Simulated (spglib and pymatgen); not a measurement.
Total pair distribution g(r) of the ideal crystal, all pairs weighted alike, broadened by a Gaussian of σ = 0.08 Å:

```tsv
r (Å)	g(r)
2.1	0.00
2.2	0.05
2.3	0.92
2.4	3.93
2.5	3.72
2.6	0.78
2.7	0.06
2.8	0.32
2.9	0.83
3.0	0.44
3.1	0.05
3.2	0.00
3.3	0.00
3.4	0.00
3.5	0.01
3.6	0.27
3.7	1.76
3.8	2.92
3.9	2.27
4.0	2.84
4.1	2.12
4.2	0.65
4.3	0.44
4.4	1.33
4.5	1.11
4.6	0.77
4.7	1.46
4.8	1.81
4.9	0.87
5.0	0.20
5.1	0.40
5.2	0.47
5.3	0.19
5.4	0.60
5.5	1.11
5.6	1.12
5.7	1.03
5.8	1.11
5.9	0.75
6.0	0.74
```

Q: To which candidate does the pair distribution belong?
A) Cs2NbAgSe4, Fddd, origin choice 1 (No. 70), a = 6.1779 Å, b = 14.9795 Å, c = 25.9610 Å, α = β = γ = 90.00°
B) CsZrCuSe3, Cmcm (No. 63), a = 3.9464 Å, b = 16.2988 Å, c = 10.2863 Å, α = β = γ = 90.00°
C) Cs2NbCuSe4, Fddd, origin choice 1 (No. 70), a = 5.8286 Å, b = 14.9646 Å, c = 26.0762 Å, α = β = γ = 90.00°
D) KNb(CuSe2)2, Ama2 (No. 40), a = 7.7936 Å, b = 19.2292 Å, c = 5.7274 Å, α = β = γ = 90.00°

A: C, Cs2NbCuSe4, Fddd, origin choice 1 (No. 70), a = 5.8286 Å, b = 14.9646 Å, c = 26.0762 Å, α = β = γ = 90.00°

Other candidates: KNb(CuSe2)2, DFT-relaxed, Materials Project mp-6599; Cs2NbAgSe4, DFT-relaxed, Materials Project mp-14637; CsZrCuSe3, DFT-relaxed, Materials Project mp-7152.

Structure: Materials Project mp-15223, relaxed with DFT. (spglib and pymatgen; tolerance 0.01 Å.)
